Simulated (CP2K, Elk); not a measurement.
A CP2K input for a self-consistent single point of CuPt (P1, 2 atoms in the cell) (DFT LDA (Pade form), GPW, DZVP-MOLOPT-SR-GTH basis, GTH-PADE potentials (GTH_POTENTIALS)):

```
&GLOBAL
  PROJECT run
  RUN_TYPE ENERGY_FORCE
  PRINT_LEVEL LOW
&END GLOBAL
&FORCE_EVAL
  METHOD Quickstep
  STRESS_TENSOR ANALYTICAL
  &DFT
    BASIS_SET_FILE_NAME BASIS_MOLOPT
    POTENTIAL_FILE_NAME GTH_POTENTIALS
    &QS
      METHOD GPW
      EPS_DEFAULT 1E-11
    &END QS
    &MGRID
      CUTOFF 600
      REL_CUTOFF 40
      NGRIDS 5
    &END MGRID
    &SCF
      SCF_GUESS ATOMIC
      EPS_SCF 1E-7
      MAX_SCF 100
      ADDED_MOS 6
      &DIAGONALIZATION
        ALGORITHM STANDARD
      &END DIAGONALIZATION
      &MIXING
        METHOD BROYDEN_MIXING
        ALPHA 0.2
        NBUFFER 12
        BETA 1
      &END MIXING
      &SMEAR ON
        METHOD GAUSSIAN
        SIGMA [eV] 0.136
      &END SMEAR
    &END SCF
    &KPOINTS
      SCHEME MONKHORST-PACK 9 9 9
    &END KPOINTS
    &XC
      &XC_FUNCTIONAL PADE
      &END XC_FUNCTIONAL
    &END XC
    &PRINT
      &MO
        EIGENVALUES T
        OCCUPATION_NUMBERS T
        NDIGITS 8
        FILENAME mo
        &EACH
          QS_SCF 0
        &END EACH
        ADD_LAST NUMERIC
      &END MO
      &MULLIKEN OFF
      &END MULLIKEN
    &END PRINT
  &END DFT
  &SUBSYS
    &CELL
      A 4.52657100 0.00000000 0.00000000
      B 3.70659100 2.59827300 0.00000000
      C 3.70659200 1.16975000 2.32006700
      PERIODIC XYZ
    &END CELL
    &COORD
      Cu       0.03156193     0.00030369     0.00666787
      Pt       5.93831507     1.88370781     1.15336563
    &END COORD
    &KIND Cu
      BASIS_SET DZVP-MOLOPT-SR-GTH-q11
      POTENTIAL GTH-PADE-q11
    &END KIND
    &KIND Pt
      BASIS_SET DZVP-MOLOPT-SR-GTH-q18
      POTENTIAL GTH-PADE-q18
    &END KIND
  &END SUBSYS
  &PRINT
    &FORCES ON
    &END FORCES
    &STRESS_TENSOR ON
    &END STRESS_TENSOR
  &END PRINT
&END FORCE_EVAL
```

Q: Give the Elk input for the same structure, mesh, smearing and functional.

A: One input that does it (others would too):

```
tasks
  0

xctype
  3

rgkmax
  8.0

gmaxvr
  16.0

nxlo
  2

lorbcnd
  .true.

lmaxi
  3

stype
  0

swidth
  0.00499791

avec
    2.5743643664    1.4863094609    8.0208538113
   -2.5743643664    1.4863094609    8.0208538113
    0.0000000000   -2.9726204190    8.0208535339

sppath
  'species/'

atoms
  2   : nspecies
  'Cu.in'   : spfname
  1   : natoms; atposl, bfcmt below
  0.0055830000  -0.0011770000  0.0028740000    0.0 0.0 0.0
  'Pt.in'   : spfname
  1   : natoms; atposl, bfcmt below
  0.4944170000  0.5011770000  0.4971260000    0.0 0.0 0.0

ngridk
  9 9 9
```

Basis settings and potentials, where a program has them, do not carry over. This input uses DFT, LDA (PW92), all-electron FP-LAPW, Elk's shipped species files, APW+lo basis with extra local orbitals. LDA parametrisations can differ slightly between programs.

The starting cell comes from a database of computed structures (which also holds hypothetical and non-ambient phases and stackings), without a prior relaxation at this level. Its atoms were displaced at random from the sites of space group no. 166.
